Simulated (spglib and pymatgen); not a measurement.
LaAs₂: a form to analyse

This cell was written in a non-standard basis with a shifted origin.

```cif
data_As8La4
_chemical_formula_sum 'As8 La4'
_space_group_name_H-M_alt 'P 1'
_space_group_IT_number 1
_cell_length_a 10.34579
_cell_length_b 6.98210
_cell_length_c 12.79949
_cell_angle_alpha 56.941
_cell_angle_beta 39.634
_cell_angle_gamma 90.000
loop_
_space_group_symop_operation_xyz
  'x, y, z'
loop_
_atom_site_label
_atom_site_type_symbol
_atom_site_fract_x
_atom_site_fract_y
_atom_site_fract_z
_atom_site_occupancy
As1 As 0.35054 0.30409 0.58991 1
As2 As 0.53245 0.49488 0.12640 1
As3 As 0.28358 0.89797 0.49603 1
As4 As 0.28358 0.59881 0.99603 1
As5 As 0.53245 0.74116 0.62640 1
As6 As 0.10167 0.40802 0.45954 1
As7 As 0.10167 0.16174 0.95954 1
As8 As 0.35054 0.00493 0.08991 1
La1 La 0.90550 0.49346 0.06497 1
La2 La 0.72862 0.03746 0.02097 1
La3 La 0.72862 0.40944 0.52097 1
La4 La 0.90550 0.86544 0.56497 1
```

### Question
Find the space group, the conventional cell and the occupied Wyckoff positions.

### Answer
Monoclinic, point group 2/m, Pearson symbol mP12; the primitive cell holds 12 atoms. Sites, in one of the equivalent choices of origin:

Space group P2₁/c (No. 14); a = 4.2601 Å, b = 6.9821 Å, c = 10.7274 Å, α = γ = 90.00°, β = 106.65°

| atom | site | symmetry | x | y | z |
|---|---|---|---|---|---|
| La | 4e | 1 | 0.0884 | 0.1860 | 0.3604 |
| As | 4e | 1 | 0.4665 | 0.3504 | 0.1696 |
| As | 4e | 1 | 0.7154 | 0.1231 | 0.0488 |

The structure is the DFT-relaxed one (GGA, GGA+U or r2SCAN) of Materials Project entry mp-1102055. By spglib and pymatgen, symprec 0.01 Å.
